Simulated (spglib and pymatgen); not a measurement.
# Sr₃CdIrO₆: a form to analyse

```cif
data_Cd6Ir6O36Sr18
_chemical_formula_sum 'Sr18 Cd6 Ir6 O36'
_space_group_name_H-M_alt 'R-3c :H'
_space_group_IT_number 167
_space_group_name_Hall '-R 3 2"c'
_cell_length_a 9.71072
_cell_length_b 9.71072
_cell_length_c 11.87843
_cell_angle_alpha 90.000
_cell_angle_beta 90.000
_cell_angle_gamma 120.000
loop_
_atom_site_label
_atom_site_type_symbol
_atom_site_symmetry_multiplicity
_atom_site_Wyckoff_symbol
_atom_site_fract_x
_atom_site_fract_y
_atom_site_fract_z
_atom_site_occupancy
Sr1 Sr 18 e 0.36181 0.36182 0.75000 1
Cd1 Cd 6 a 0.00000 0.00000 0.25000 1
Ir1 Ir 6 b 0.00000 0.00000 0.00000 1
O1 O 36 f 0.17772 0.02118 0.10479 1
```

**Question.** With the formal charges Sr +2, Cd +2, Ir +4, O -2, give the electrostatic site potentials and the Ewald energy per formula unit.

**Answer.** Ewald energy -293.01 eV per Sr3CdIrO6 (-28271 kJ/mol). Potentials: Sr (18e) -19.96 V, Cd (6a) -20.55 V, Ir (6b) -41.25 V, O (36f) 21.68 V (zero of potential: the cell average). This is the point-charge term alone, without repulsion, polarisation or covalency.

Coordinates from mp-15269 of the Materials Project (computed, not measured). Analysis: spglib and pymatgen, 0.01 Å.
